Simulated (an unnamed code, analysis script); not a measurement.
Entries from a set of simulations; values are calculated unless marked as measured.

**VAu4: E(q) by the generalised Bloch theorem**

The structure is tetragonal, space group I4/m (No. 87). The conventional cell has a = 6.491 Å, b = 6.491 Å, c = 4.030 Å, α = 90.00°, β = 90.00°, γ = 90.00°. Nearest to V lie 12 Au at 2.86 to 2.90 Å. Nearest to Au lie 9 Au at 2.83 to 2.98 Å and 3 V at 2.86 to 2.90 Å. Farther neighbours are not listed.

```
V Au
1.0
    -3.24553    3.24553    2.01503
     3.24553   -3.24553    2.01503
     3.24553    3.24553   -2.01503
V Au
1 4
Cartesian
  0.0000 0.0000 0.0000
  1.3290 3.9168 0.0000
  1.9165 -0.6713 2.0150
  2.5742 1.3290 0.0000
  0.6713 1.9165 2.0150
```

```
method                   : PBE, PAW set soft_1; spin spirals by the generalised Bloch theorem, no spin–orbit coupling (and 2 further levels or steps)
program                  : the unnamed code and analysis script 1
settings of one run      : cutoff 420 eV, 12×12×12 k-mesh, Fermi-Dirac occupations, smearing width 0.05 eV, cone angle 90 °, wavevectors 9, starting moments 1.84 0 0 0 0 μB
notes                    : No spin model is given, since a fit of a few shells misses single points by over 4 % of their range. In doubt: the program’s search for lower states was switched off, so a lower magnetic state than those reached may exist.
lowest point of the path : q = (-0.5, 0.5, 0.5), -82.0 meV a magnetic atom from q = 0
highest point            : 0 meV a magnetic atom
```

The state at q = (-0.5, 0.5, 0.5) lies 82.0 meV a magnetic atom below the ferromagnetic start, so that start is not the lowest state; a flat spiral with q made of halves, on one magnetic atom a cell, is a collinear order of a doubled cell. The moments change by at most 19 % from their size at q = 0, a modest change.

Wall times in the study that this comes from, which may hold more runs than are used here (unnamed code, VAu4, 5 atoms, cutoff 420 eV), on shared hosts:

| run | level | k-mesh | hardware | runs | wall time |
| --- | --- | --- | --- | --- | --- |
| SCF | PBE, spin-polarised | 8×8×8 | 2 threads of Arm Neoverse V1 | 1 | 58 s |
| SCF, from a saved state | PBE, spin-polarised | 11×11×11 | 4 threads of Arm Neoverse V1 | 1 | 22 s |
| SCF, from a saved state | PBE, spin spiral | 12×12×12 | 2 threads of Arm Neoverse V1 | 9 | 6.6 to 19 min each |

Each time is that of one step. Some steps read the files of earlier runs, which need not all be listed here.

[Logs and program files are shortened in this print: banners, set-up blocks, solver, clock and traceback lines can be left out without a mark of their own.]

[Logs are printed without paths, hosts, clocks, repeated set-up lines and the standing remarks that a program may print on its own settings, such as how far it seeks lower states.]

[Hosts, paths, dates, database ids (printed as entryN), source tags and the programs' standing remarks are cut or masked in the printed files.]
